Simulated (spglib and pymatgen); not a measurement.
```cif
data_As12La16
_chemical_formula_sum 'La16 As12'
_space_group_name_H-M_alt 'I-43d'
_space_group_IT_number 220
_space_group_name_Hall 'I -4bd 2c 3'
_cell_length_a 9.21617
_cell_length_b 9.21617
_cell_length_c 9.21617
_cell_angle_alpha 90.000
_cell_angle_beta 90.000
_cell_angle_gamma 90.000
loop_
_atom_site_label
_atom_site_type_symbol
_atom_site_symmetry_multiplicity
_atom_site_Wyckoff_symbol
_atom_site_fract_x
_atom_site_fract_y
_atom_site_fract_z
_atom_site_occupancy
La1 La 16 c 0.06746 0.06746 0.06746 1
As1 As 12 a 0.00000 0.25000 0.37500 1
```

Problem. Describe the stacking of atomic layers parallel to (211) and the surface mesh of an ideal cut.

Solution. Surface mesh 7.981 Å × 13.034 Å, angle 90.0°, area 104.03 Å². The stacking repeats (up to a lateral shift) every 3.762 Å. Layers (atoms within 0.1 Å grouped), per mesh:

```tsv
layer	height (Å)	atoms	gap to next (Å)
1	0.00	La2	0.36
2	0.36	La2	0.51
3	0.87	La2	0.47
4	1.34	As2	0.92
5	2.26	La2 As2	0.49
6	2.75	As2	1.02
```

The structure is the DFT-relaxed one (GGA, GGA+U or r2SCAN) of Materials Project entry mp-568959. (spglib and pymatgen; tolerance 0.01 Å.)
